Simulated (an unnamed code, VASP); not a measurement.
# ZrTa2 (ZrTa2 in the C11b ordering) in two plane-wave programs

Aim: how closely do two programs agree when they are given the same cell, functional and k mesh? The cell is generated by rule, not measured, and may not be a known phase. The cell is taken from a series of runs on this material, whose earlier steps may have relaxed, scaled, displaced or heated it; both programs get it as it stands.

Calculated with the unnamed code; plane waves, with VASP 6.6.1 beside it; PBEsol.

### Step 1. Starting point

The structure is tetragonal, space group I4/mmm (No. 139). The conventional cell has a = 3.343 Å, b = 3.343 Å, c = 10.289 Å, α = 90.00°, β = 90.00°, γ = 90.00°. Zr has 10 Ta at 3.01 to 3.29 Å and 4 Zr at 3.34 Å nearest. Ta has 4 Ta at 2.76 Å and 5 Zr at 3.01 to 3.29 Å nearest. Farther neighbours are not listed.

As a file:

```xyz
3
Lattice="3.3432 0.0000 0.0000 0.0000 3.3432 0.0000 1.6716 1.6716 5.1444" Properties=species:S:1:pos:R:3 pbc="T T T"
Zr    0.0000    0.0000    0.0000
Ta    3.3432    3.3432    3.2887
Ta    1.6716    1.6716    1.8557
```

### Step 2. VASP: relaxation of cell and atoms, PBEsol, pair 1

The relaxed volume is the usual yardstick between codes: in a stiff, nearly cubic crystal its relative difference is about their pressure difference at one cell divided by the bulk modulus.

Lines of VASP's logs that name or quote its potential files are left out.

The input, INCAR:

```
SYSTEM = ZrTa2
PREC = Accurate
ENCUT = 500
EDIFF = 1E-07
NELM = 120
ISMEAR = 1
SIGMA = 0.2
LREAL = .FALSE.
ALGO = Normal
GGA = PS
NBANDS = 23
LASPH = .TRUE.
LORBIT = 11
LWAVE = .FALSE.
LCHARG = .FALSE.
ISIF = 3
IBRION = 2
NSW = 80
EDIFFG = -0.005
GGA_COMPAT = .FALSE.
NELMIN = 4
KPAR = 2
```

The input, POSCAR:

```
ZrTa2
1.0
    3.3431560000      0.0000000000      0.0000000000
    0.0000000000      3.3431560000      0.0000000000
    1.6715780000      1.6715780000      5.1444330000
Zr Ta
1 2
Direct
    0.0000000000      0.0000000000      0.0000000000
    0.6803598181      0.6803598181      0.6392803638
    0.3196401819      0.3196401819      0.3607196362
```

The input, KPOINTS:

```
Automatic mesh
0
Gamma
8 8 8
0 0 0
```

Potentials, in the order of the species: Zr_sv and Ta_pv (PBE family, release 64).

The run is started by

```
> mpirun -np 2 vasp_std
```

Numbers of over 12 decimals in the logs are rounded to 6 here.

Output:

```text
[banner, memory and clock lines left out]
running    2 mpi-ranks, on    1 nodes
 distrk:  each k-point on    1 cores,    2 groups
 distr:  one band on    1 cores,    1 groups

 POSCAR found type information on POSCAR ZrTa
 POSCAR found :  2 types and       3 ions
|                                                                             |
|               ----> ADVICE to this user running VASP <----                  |
|                                                                             |
|     You enforced a specific xc type in the INCAR file but a different       |
|     [... a line on the potential file left out ...]
|     I HOPE YOU KNOW WHAT YOU ARE DOING!                                     |
|                                                                             |

 LDA part: xc-table for (Slater+PW92), standard interpolation
 POSCAR, INCAR and KPOINTS ok, starting setup
 FFT: planning ... GRIDC
 FFT: planning ... GRID_SOFT
 FFT: planning ... GRID
 WAVECAR not read
 entering main loop
       N       E                     dE             d eps       ncg     rms          rms(c)
DAV:   1     0.317754390616E+03    0.31775E+03   -0.18848E+04  2714   0.149E+03
DAV:   2    -0.210453029981E+02   -0.33880E+03   -0.33039E+03  3106   0.432E+02
DAV:   3    -0.349107238410E+02   -0.13865E+02   -0.13344E+02  4381   0.781E+01
DAV:   4    -0.353645427963E+02   -0.45382E+00   -0.45297E+00  3594   0.109E+01
DAV:   5    -0.353726037395E+02   -0.80609E-02   -0.80594E-02  4038   0.139E+00    0.233E+01
DAV:   6    -0.342558487987E+02    0.11168E+01   -0.20764E+00  3485   0.980E+00    0.111E+01
DAV:   7    -0.340298057757E+02    0.22604E+00   -0.14817E+00  4129   0.762E+00    0.211E+00
DAV:   8    -0.339448827911E+02    0.84923E-01   -0.35424E-01  3619   0.279E+00    0.754E-01
DAV:   9    -0.339448928062E+02   -0.10015E-04   -0.31661E-02  3413   0.129E+00    0.872E-02
DAV:  10    -0.339447266110E+02    0.16620E-03   -0.10469E-03  3862   0.232E-01    0.577E-02
DAV:  11    -0.339447238001E+02    0.28109E-05   -0.73666E-05  3724   0.526E-02    0.259E-02
DAV:  12    -0.339447254494E+02   -0.16493E-05   -0.65632E-06  3396   0.230E-02    0.587E-03
DAV:  13    -0.339447243893E+02    0.10600E-05   -0.63308E-07  3853   0.669E-03    0.106E-03
DAV:  14    -0.339447243321E+02    0.57243E-07   -0.35594E-08  2281   0.169E-03
   1 F= -.33944724E+02 E0= -.33946743E+02  d E =-.339447E+02
[...]
2 F= -.33945298E+02 E0= -.33947346E+02  d E =-.573990E-03
[...]
3 F= -.33945310E+02 E0= -.33947361E+02  d E =-.586093E-03
[...]
4 F= -.33945240E+02 E0= -.33947399E+02  d E =0.700785E-04
 trial-energy change:    0.000070  1 .order    0.000069   -0.000211    0.000349
 step:   0.3844(harm=  0.3878)  dis= 0.00004  next Energy=   -33.945350 (dE=-0.394E-04)
 bond charge predicted
       N       E                     dE             d eps       ncg     rms          rms(c)
DAV:   1    -0.339460936716E+02   -0.85334E-03   -0.29412E-02  2728   0.160E+00    0.254E-01
DAV:   2    -0.339455054762E+02    0.58820E-03   -0.17522E-03  3358   0.335E-01    0.958E-02
DAV:   3    -0.339453296914E+02    0.17578E-03   -0.68051E-04  3822   0.197E-01    0.483E-02
DAV:   4    -0.339453414651E+02   -0.11774E-04   -0.56456E-05  3729   0.364E-02    0.196E-02
DAV:   5    -0.339453478682E+02   -0.64031E-05   -0.17664E-05  4790   0.258E-02    0.112E-02
DAV:   6    -0.339453489228E+02   -0.10547E-05   -0.14377E-06  3525   0.711E-03    0.614E-03
DAV:   7    -0.339453496718E+02   -0.74894E-06   -0.30808E-07  3088   0.391E-03    0.801E-04
DAV:   8    -0.339453497453E+02   -0.73565E-07   -0.15657E-08  1581   0.770E-04
   5 F= -.33945350E+02 E0= -.33947442E+02  d E =-.393198E-04
 curvature:  -0.23 expect dE=-0.423E-06 dE for cont linesearch -0.957E-09
 trial: gam= 0.03253 g(F)=  0.397E-07 g(S)=  0.182E-05 ort = 0.101E-05 (trialstep = 0.899E+00)
 search vector abs. value=  0.218E-05
 reached required accuracy - stopping structural energy minimisation
```

OUTCAR, selected parts (step 2):

```text
ion  position               nearest neighbor table
   1  0.000  0.000  0.000-   2 3.01   2 3.01   2 3.01   2 3.01   3 3.01   3 3.01   3 3.01   3 3.01
                             3 3.29   2 3.29
   2  0.680  0.680  0.639-   3 2.76   3 2.76   3 2.76   3 2.76   1 3.01   1 3.01   1 3.01   1 3.01
                             1 3.29
   3  0.320  0.320  0.361-   2 2.76   2 2.76   2 2.76   2 2.76   1 3.01   1 3.01   1 3.01   1 3.01
                             1 3.29

  LATTYP: Found a body centered tetragonal cell.
 ALAT       =     3.3431560000
 C/A-ratio  =     3.0775907556

 Subroutine GETGRP returns: Found 16 space group operations
 (whereof 16 operations were pure point group operations)

The static configuration has the point symmetry D_4h.

 Found     59 irreducible k-points:

   k-points           NKPTS =     59   k-points in BZ     NKDIM =     59   number of bands    NBANDS=     23

   dimension x,y,z NGX =    24 NGY =   24 NGZ =   42
   dimension x,y,z NGXF=    48 NGYF=   48 NGZF=   84

   ENCUT  =  500.0 eV  36.75 Ry    6.06 a.u.   6.10  6.10 10.32*2*pi/ulx,y,z

   NELECT =      34.0000    total number of electrons

 k-points in reciprocal lattice and weights: Automatic mesh
   0.00000000  0.00000000  0.00000000       0.002
   0.12500000  0.00000000  0.00000000       0.016
   0.25000000  0.00000000  0.00000000       0.016
   0.37500000  0.00000000  0.00000000       0.016
   0.50000000  0.00000000  0.00000000       0.008
   0.12500000  0.12500000  0.00000000       0.016
   0.25000000  0.12500000  0.00000000       0.031
   0.37500000  0.12500000 -0.00000000       0.031
   0.50000000  0.12500000  0.00000000       0.031
[...]
-0.12500000 -0.12500000  0.37500000       0.008
   0.00000000  0.00000000  0.50000000       0.002

 average (electrostatic) potential at core
       1 -75.7250       2 -34.7039       3 -34.7039

 E-fermi :   6.8688

 k-point     1 :       0.0000    0.0000    0.0000
  band No.  band energies     occupation
    ...
     11      -0.2668      2.00000
     12       3.9297      2.00000
     13       4.4166      2.00000
     14       4.4944      2.00000
     15       5.3083      2.00000
     16       7.5608     -0.00001
     17       7.7756     -0.00000
     18       7.7756     -0.00000
     19       9.3442     -0.00000
     20       9.3442     -0.00000
    ...

 k-point     2 :       0.1250    0.0000    0.0000
  band No.  band energies     occupation
    ...
     11       0.0981      2.00000
     12       3.9795      2.00000
     13       4.4754      2.00000
     14       4.6090      2.00000
     15       5.4932      2.00000
     16       7.3064     -0.00831
     17       7.7447     -0.00000
     18       7.8365     -0.00000
     19       8.6216     -0.00000
     20       8.7326     -0.00000
    ...

 k-point     3 :       0.2500    0.0000    0.0000
  band No.  band energies     occupation
    ...
     12       3.7083      2.00000
     13       4.3304      2.00000
     14       5.1698      2.00000
     15       6.2997      2.00043
     16       6.5902      2.06408
     17       7.2132     -0.03520
     18       7.5226     -0.00004
     19       8.2411     -0.00000
     20       8.4774     -0.00000
     21       8.9472     -0.00000
    ...

  Total        0.0004759      0.0004759     -0.0106063      0.0000000     -0.0000000      0.0000000
  in kB        0.0132587      0.0132587     -0.2955241      0.0000000     -0.0000000      0.0000000
  external PRESSURE =      -0.0896689 kB  Pullay stress =       0.0000000 kB

  energy-cutoff  :      500.00
  volume of cell :       57.50
      direct lattice vectors                 reciprocal lattice vectors
     3.349225097 -0.000000000  0.000000000     0.298576528 -0.000000000 -0.097538341
    -0.000000000  3.349225097 -0.000000000     0.000000000  0.298576528 -0.097538341
     1.674612548  1.674612548  5.126189283    -0.000000000  0.000000000  0.195076683

 POSITION                                       TOTAL-FORCE (eV/Angst)
 -----------------------------------------------------------------------------------
      0.00000      0.00000     -0.00000         0.000000      0.000000      0.000000
      3.34923      3.34923      3.27463        -0.000000     -0.000000      0.000642
      1.67461      1.67461      1.85156         0.000000      0.000000     -0.000642
 -----------------------------------------------------------------------------------
    total drift:                               -0.000000     -0.000000     -0.000000

  FREE ENERGIE OF THE ION-ELECTRON SYSTEM (eV)
  ---------------------------------------------------
  free  energy   TOTEN  =       -33.9453497453 eV

  energy  without entropy=      -33.9516250333  energy(sigma->0) =      -33.94744151

 reached required accuracy - stopping structural energy minimisation

 total charge
# of ion       s       p       d       tot
------------------------------------------
    1        2.225   5.977   1.716   9.917
    2        0.385   6.141   2.443   8.969
    3        0.385   6.141   2.443   8.969
--------------------------------------------------
tot          2.995  18.258   6.601  27.855

[... 3 further parts left out ...]
```

CONTCAR:

```
ZrTa2
   1.00000000000000
     3.3492250966107791   -0.0000000000000000    0.0000000000000000
    -0.0000000000000000    3.3492250966107791   -0.0000000000000000
     1.6746125483053895    1.6746125483053895    5.1261892827602074
  Zr              Ta
     1     2
Direct
     0.0000000000000000    0.0000000000000000    0.0000000000000000
     0.6805977135820350    0.6805977135820350    0.6388045728359300
     0.3194022864179650    0.3194022864179650    0.3611954271640700
```

The run keeps the 16 symmetry operations of its start, so it cannot find a distortion of lower symmetry.

### Step 3. The unnamed code: relaxation of cell and atoms, PBEsol, pair 1

The unnamed code runs on its default PAW (the set named soft_2) files.

The same cell, functional, mesh and smearing now go to the unnamed code, which takes its cutoff from its data sets.

The input, input.yaml:

```yaml
crystal:
  lattice:
    - [3.3431556806, 0.0, 0.0]
    - [0.0, 3.3431556806, 0.0]
    - [1.6715778403, 1.6715778403, 5.1444329151]
  atoms:
    - { symbol: Zr, position: [0.0, 0.0, 0.0] }
    - { symbol: Ta, position: [0.6803598442, 0.6803598442, 0.6392803117] }
    - { symbol: Ta, position: [0.3196401558, 0.3196401558, 0.3607196883] }
kpoints:
  mp_grid: { grid: [8, 8, 8] }
hamiltonian:
  xc: pbesol
scf:
  occupations: { method: methfessel_paxton, width: 0.2 }
output:
  forces: true
  stress: true
  eigenvalues: true
relax:
  adjacent_minimum: "off"
  f_tol: 0.001
  max_steps: 60
  cell: { stress_tol: 0.01 }
```

The run is started by

```
> dft run input.yaml --threads 4 --pin off --max-ram 8192MiB --backend cpu --events-out ev --progress --plain --runs-dir out
```

Output:

```text
Engine: dft, x86_64-unknown-linux-gnu
Pseudopotentials: kind: paw
Pseudopotential: Zr, paw, valence charge 12, recommended cutoff 420 eV (normal), Zr.paw
Pseudopotential: Ta, paw, valence charge 13, recommended cutoff 420 eV (normal), Ta.paw
Functional definition: PBEsol
  exchange = pbesol_x
  correlation = pbesol_c
Crystal: 3 atoms, lattice volume = 57.498 Å³
Basis set: ecut = 420 eV, 1157 PW (Γ), exchange–correlation on 48×48×80 points (8 copies of the dense FFT grid, shifted against one another)
Bands: 23, of which v1, the nominal top of the filled ones, is band 19 counted from 1 (18 counted from 0)
Symmetry: 16 space group operations
Space group: I4/mmm (ITA 139), of the structure as read, at distance tolerance 3.9e-5 Å
k-points: 59 of 512
Non-local potential: Zr, projectors of the file, l = 0: 3, l = 1: 2, l = 2: 2, l = 3: 2
Non-local potential: Ta, projectors of the file, l = 0: 3, l = 1: 2, l = 2: 2, l = 3: 1
PAW form: soft (Blöchl's): semilocal exchange-correlation on the pseudo side does not see the compensation charge
PAW frozen core: Zr, regenerated for the run's functional, and the local potential with it (the file was generated under x = pbe(κ = 0.804, μ = 0.219515), c = pbe(β = 0.066725))
PAW frozen core: Ta, regenerated for the run's functional, and the local potential with it (the file was generated under x = pbe(κ = 0.804, μ = 0.219515), c = pbe(β = 0.066725))
PAW one-centre angular grid: Zr, 590 points (default); XC on 64 Gauss nodes
PAW one-centre angular grid: Ta, 590 points (default); XC on 64 Gauss nodes
Initial density: superposition of atomic densities (neutral atoms: chi_scale 0, normalization atom), corrected by the library's trained network
Initial wavefunctions: pseudopotential atomic-orbital guess
Functional: x = pbesol(κ = 0.804, μ = 0.123457), c = pbesol(β = 0.046)
SCF iter   1: F=—  HF=-23741.397734 eV  |F-HF|=—  |Δ(HF+E_count)|=         —  Δρ=4.93e-3  dr2=3.88e-2  ethr=1.77e-3  ⟨swp⟩=4.1  Hψ=5592  notcnv=0
preconditioner: auto → Kerker (q_TF=auto, 2.546 Å⁻¹)  [metal: Δε(μ)=0.036 eV  Ē_g=3.711 eV  σ=0.200 eV  W_gap=0.15  n_scr=12 (ndim 8)  ℏωp=18.3 eV  f_vac=0.000  D(μ)=3.22/eV (n_scr^D=32)]
SCF iter   2: F=—  HF=-23741.392694 eV  |F-HF|=—  |Δ(HF+E_count)|=   5.04e-3  S|Δr|=    0.00e0  Δρ=2.69e-3  dr2=9.63e-3  ethr=1.02e-4  ⟨swp⟩=1.0  Hψ=1831  notcnv=0
SCF iter   3: F=—  HF=-23741.390589 eV  |F-HF|=—  |Δ(HF+E_count)|=   2.11e-3  S|Δr|=    0.00e0  Δρ=6.13e-4  dr2=5.99e-4  ethr=2.54e-5  ⟨swp⟩=2.3  Hψ=1788  notcnv=0
SCF iter   4: F=—  HF=-23741.390456 eV  |F-HF|=—  |Δ(HF+E_count)|=   1.32e-4  S|Δr|=    0.00e0  Δρ=1.24e-4  dr2=8.26e-6  ethr=1.58e-6  ⟨swp⟩=2.0  Hψ=1668  notcnv=0
SCF iter   5: F=—  HF=-23741.390457 eV  |F-HF|=—  |Δ(HF+E_count)|=   5.77e-7  S|Δr|=    0.00e0  Δρ=2.26e-5  dr2=3.37e-7  ethr=2.17e-8  ⟨swp⟩=2.0  Hψ=2145  notcnv=0
SCF iter   6: F=-23741.390457 eV  HF=-23741.390457 eV  |F-HF|=1.08e-8  |Δ(HF+E_count)|=   9.01e-8  S|Δr|=    0.00e0  Δρ=4.16e-6  dr2=1.59e-8  ethr=2.63e-10  ⟨swp⟩=5.1  Hψ=5728  notcnv=0
SCF 1 converged in 6 iterations: F = -23741.390457 eV  dr2 = 1.59e-8
  greatest PAW one-centre occupation: 1.000 electrons in one spin orbital (limit 2), on the Ta atom at site 2 (counted from 0), in its partial waves of l = 0
relax step   1: F+E_penalty+E_count = -23741.39045686 eV  Δ(F+E_penalty+E_count) = +0.000e0 eV  max|allowed force component| = 4.562e-2 eV/Å  Δτ_max = 0.0000 Å  P = -0.190 GPa  Ω = 57.498 Å³  (6 SCF iters, dr2 threshold 1.00e-7 eV, accepted)
[...]
relax step   3: F+E_penalty+E_count = -23741.39106247 eV  Δ(F+E_penalty+E_count) = -6.056e-4 eV  max|allowed force component| = 9.317e-6 eV/Å  Δτ_max = 0.0023 Å  P = -0.045 GPa  Ω = 57.465 Å³  energy of the carried Pulay correction = +8.014e-6 eV  (8 SCF iters, accepted)
[...]
relax step   4: F+E_penalty+E_count = -23741.39106962 eV  Δ(F+E_penalty+E_count) = -7.155e-6 eV  max|allowed force component| = 1.601e-3 eV/Å  Δτ_max = 0.0000 Å  P = +0.013 GPa  Ω = 57.444 Å³  energy of the carried Pulay correction = +1.307e-5 eV  (3 SCF iters, dr2 threshold 5.17e-9 eV, accepted)
[...]
relax step   5: F+E_penalty+E_count = -23741.39106901 eV  Δ(F+E_penalty+E_count) = +6.135e-7 eV  max|allowed force component| = 3.680e-4 eV/Å  Δτ_max = 0.0001 Å  P = +0.000 GPa  Ω = 57.448 Å³  energy of the carried Pulay correction = +1.214e-5 eV  (4 SCF iters, dr2 threshold 6.09e-10 eV, accepted)
[...]
relax step   6: F+E_penalty+E_count = -23741.39106162 eV  Δ(F+E_penalty+E_count) = +7.386e-6 eV  max|allowed force component| = 3.669e-4 eV/Å  Δτ_max = 0.0000 Å  P = -0.000 GPa  Ω = 57.448 Å³  stress off target by 2.36e-3 GPa  SCF on the basis re-selected at this cell (its energy is not comparable with the rows above)  (5 SCF iters)
basis re-selected at this cell: Δ(F+E_penalty+E_count) = +7.386e-6 eV, ΔP = -0.000 GPa vs the last step (what re-selecting the basis moved, of the pressure what is left beyond the Pulay correction that the steps carried, after the strain that the cell walked since its last selection, with what the two solves' SCF thresholds leave and, on support functions, any second-order correction that the steps lacked; it is no m [...]
SCF converged after 5 iterations
Stability not checked: this state was not tested for a lower state beside it, because cold or Methfessel-Paxton smearing, or corrected tetrahedra, fill the levels in a way that the test cannot read (fill_not_monotonic; see scf.lower_state_search)
Free energy (F): -23741.391062 eV
Harris-Foulkes:  -23741.391062 eV  (|F-HF|=3.64e-12)
Internal energy: -23741.397198 eV  (E = F + TS)
E sigma→0 (E₀):  -23741.392596 eV
Entropy (-TS):   0.006136 eV (2.045 meV/atom)
Fermi energy:    17.153470 eV
--- Per-component energies (eV) ---
  E_band       = -297.637754
  E_kinetic    = 1067.765373
  E_local      = -1759.079167  (includes V_loc(G=0)·N_el)
  E_nonlocal   = 118.021028
  E_hartree    = 593.273790
  E_xc         = -594.908176
  E_vxc        = -598.646839  (∫ρ·V_xc dr)
  E_paw        = -19445.504659  (= ΣΔE_a)
  E_vpaw       = -312.246066  (= ΣTr[D̂ρ^β])
  E_aug_tail   = 0.000333  (compensation charges beyond the density's cutoff)
  E_ewald      = -3721.558733
  E_core_change = 0.593013  (= ΣΔE_core)
  E_smearing   = 0.006136  (= −TS)
  E_closure    = 0.000000  (closes the sum)
  Σ components = -23741.391062   (vs F -23741.391062, Δ=0.00e0)
--- Forces (eV/Å), atoms counted from 1 ---
  atom   1  Zr     0.00000000     0.00000000     0.00000000
  atom   2  Ta    -0.00000000     0.00000000     0.00036691
  atom   3  Ta     0.00000000    -0.00000000    -0.00036691
  max |Σ_I F_I| component: 7.89e-31 eV/Å
--- Stress (GPa, compression-positive) ---
        0.000869       0.000000       0.000000
        0.000000       0.000869       0.000000
        0.000000       0.000000      -0.002356
  P = ⅓ Tr σ = -0.0002 GPa (-0.002 kbar)
--- Band table (eV; the first three rows and the last of 59) ---
  k-point 0: bands = [... 15 lower, 14.7762, 15.5891, 17.8448, 18.0605, 18.0605, 19.6312, 19.6312, 20.0158]
  k-point 1: bands = [... 15 lower, 14.6163, 15.8700, 17.8892, 18.0418, 18.0418, 19.0839, 19.0839, 20.7266]
  k-point 2: bands = [... 15 lower, 14.1869, 16.5040, 17.9994, 17.9994, 18.0093, 18.5714, 18.5714, 20.2022]
  k-point 58: bands = [... 15 lower, 15.6792, 16.1220, 16.3139, 16.3139, 18.2965, 18.2965, 20.8902, 21.1479]
--- Relaxed structure (5 steps of the walk, 4 accepted, 1 SCFs on fresh bases) ---
  F+E_penalty+E_count = -23741.39106162 eV   max|allowed force component| = 3.669e-4 eV/Å   (the final SCF, on the basis selected at the relaxed cell)
  cell:  # Å, volume = 57.4482 Å³
    - [3.348310, 0, 0]
    - [0, 3.348310, 0]
    - [1.674155, 1.674155, 5.124188]
  atoms:
    - { symbol: Zr, position: [0, 0, 0] }
    - { symbol: Ta, position: [0.680574, 0.680574, 0.638851] }
    - { symbol: Ta, position: [0.319426, 0.319426, 0.361149] }
```

It took 4.3 s on 4 threads of Intel Xeon Platinum 8559C (Emerald Rapids), shared host; peak memory 0.51 GiB.

### Step 4. Differences

Known differences besides the potentials themselves: the data sets hold 38 valence electrons in the unnamed code (on its default PAW (the set named soft_2) files) and 34 in VASP; the cutoff is 420 eV in the unnamed code and 500 eV in VASP; the unnamed code makes its cores anew for this functional, VASP keeps those of its PBE data sets; the unnamed code adds a Pulay correction to the stress that steers its cell, VASP none. Total energies have different zeros and are not compared.

Both answers:

| quantity | unnamed code | VASP | difference |
| --- | --- | --- | --- |
| volume (Å³) | 57.45 | 57.50 | -0.09 % |
| edge a after relaxation, in the typed setting (Å) | 3.348 | 3.349 | -0.03 % |
| edge c after relaxation, in the typed setting (Å) | 5.645 | 5.647 | -0.04 % |

(Continued in part 2 of 2.)

[Lines on the potential files, build, host, timing and source positions are cut from VASP's logs without a mark.]

[Logs are printed without paths, hosts, clocks, repeated set-up lines and the standing remarks that a program may print on its own settings, such as how far it seeks lower states.]

[Hosts, paths, dates, database ids (printed as entryN), source tags and the programs' standing remarks are cut or masked in the printed files.]

[VASP runs that did not converge can be left out without a line of their own.]
